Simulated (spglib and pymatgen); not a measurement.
Simulated powder pattern, Cu Kα1, λ = 1.54056 Å (kinematic, ideal powder, no thermal factors, no anomalous dispersion; the 14 strongest lines at most, above 1 %, up to 2θ = 90°):

```tsv
2θ (°)	I/Imax (%)
27.09	28
27.32	30
28.24	53
28.66	83
28.92	47
29.72	49
30.65	26
31.68	19
46.49	19
47.71	100
48.29	21
50.13	27
52.02	18
56.61	67
```

Pick the candidate that matches the pattern.
(A) Sb2S3, Pnma (No. 62), a = 11.8001 Å, b = 3.8447 Å, c = 11.3671 Å, α = β = γ = 90.00°
(B) ZnS, P3m1 (No. 156), a = b = 3.8090 Å, c = 43.5765 Å, α = β = 90.00°, γ = 120.00°
(C) PbS, R3m, hexagonal axes (No. 160), a = b = 4.2253 Å, c = 10.3558 Å, α = β = 90.00°, γ = 120.00°
(D) Bi2S3, Pnma (No. 62), a = 11.5936 Å, b = 3.9978 Å, c = 11.1606 Å, α = β = γ = 90.00°

B, ZnS, P3m1 (No. 156), a = b = 3.8090 Å, c = 43.5765 Å, α = β = 90.00°, γ = 120.00°

Other candidates: PbS, DFT-relaxed, Materials Project mp-1057015; Bi2S3, DFT-relaxed, Materials Project mp-22856; Sb2S3, DFT-relaxed, Materials Project mp-2809.

Structure: Materials Project mp-556716, relaxed with DFT. Analysis: spglib and pymatgen, 0.01 Å.
